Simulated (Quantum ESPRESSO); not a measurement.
# Dipole at the next field: 1T-CaClI, 2 layers, AB stacking

How the rows were computed: Quantum ESPRESSO 7.5, PBE, GBRV ultrasoft; sawtooth field along the normal with dipole correction, ions clamped, threshold 1e-9 Ry; cell area 15.711 Å².

```
field (V/Å)  dipole (e Å a cell)
          0              0.08788
        0.1              0.16385
        0.2              0.23974
```

To predict: What is the dipole at 0.3 V/Å, and what electrostatic thickness 4πα/A follows from the rows?

By hand: The slope is (0.23974 − (0.08788))/0.2 = 0.7593 e Å²/V, so 4πα/A = 180.95 × 0.7593/15.711 = 8.75 Å. Linear response gives p = 0.08788 + 0.7593 × (0.3) = 0.31567 e Å; a parabola through the three rows gives 0.31555.

**The withheld run.** p = 0.31575 e Å. The line misses by 0.0 % of the induced dipole and the parabola by 0.1 %. The response is linear over this range.

**Limits.** Electrons alone respond; local and semilocal functionals tend to overscreen.

Wall times in the study that this comes from, which may hold more runs than are used here (Quantum ESPRESSO's pw.x, SCF, PBE, CaICl, 6 atoms, k-mesh 6×6×1, cutoff 40 Ry): 4 runs, 67 to 75 s each, on 4 MPI ranks of Arm Neoverse V1, shared host.

[Logs are printed without paths, hosts, clocks, repeated set-up lines and the standing remarks that a program may print on its own settings, such as how far it seeks lower states.]
